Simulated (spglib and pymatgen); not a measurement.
```cif
data_B4LaRh6Y
_chemical_formula_sum 'La1 Y1 B4 Rh6'
_space_group_name_H-M_alt 'Pmmm'
_space_group_IT_number 47
_space_group_name_Hall '-P 2 2'
_cell_length_a 3.12983
_cell_length_b 5.50221
_cell_length_c 9.53521
_cell_angle_alpha 90.000
_cell_angle_beta 90.000
_cell_angle_gamma 90.000
loop_
_space_group_symop_operation_xyz
  'x, y, z'
  '-x, -y, -z'
  '-x, -y, z'
  'x, y, -z'
  'x, -y, -z'
  '-x, y, z'
  '-x, y, -z'
  'x, -y, z'
loop_
_atom_site_label
_atom_site_type_symbol
_atom_site_symmetry_multiplicity
_atom_site_Wyckoff_symbol
_atom_site_fract_x
_atom_site_fract_y
_atom_site_fract_z
_atom_site_occupancy
La1 La 1 e 0.00000 0.50000 0.00000 1
Y1 Y 1 c 0.00000 0.00000 0.50000 1
B1 B 2 r 0.00000 0.50000 0.33385 1
B2 B 2 q 0.00000 0.00000 0.16689 1
Rh1 Rh 1 h 0.50000 0.50000 0.50000 1
Rh2 Rh 1 b 0.50000 0.00000 0.00000 1
Rh3 Rh 4 v 0.50000 0.24733 0.25474 1
```

Problem. Describe the stacking of atomic layers parallel to (011) and the surface mesh of an ideal cut.

Solution. Surface mesh 3.130 Å × 11.009 Å, angle 90.0°, area 34.46 Å². The stacking repeats (up to a lateral shift) every 4.766 Å. Layers (atoms within 0.1 Å grouped), per mesh:

| layer | height (Å) | atoms | gap to next (Å) |
|---|---|---|---|
| 1 | 0.01 | Rh2 Y La | 1.59 |
| 2 | 1.60 | B2 | 0.79 |
| 3 | 2.39 | Rh4 | 0.79 |
| 4 | 3.19 | B2 | 1.59 |

Coordinates from mp-1222811 of the Materials Project (computed, not measured). Analysis: spglib and pymatgen, 0.01 Å.
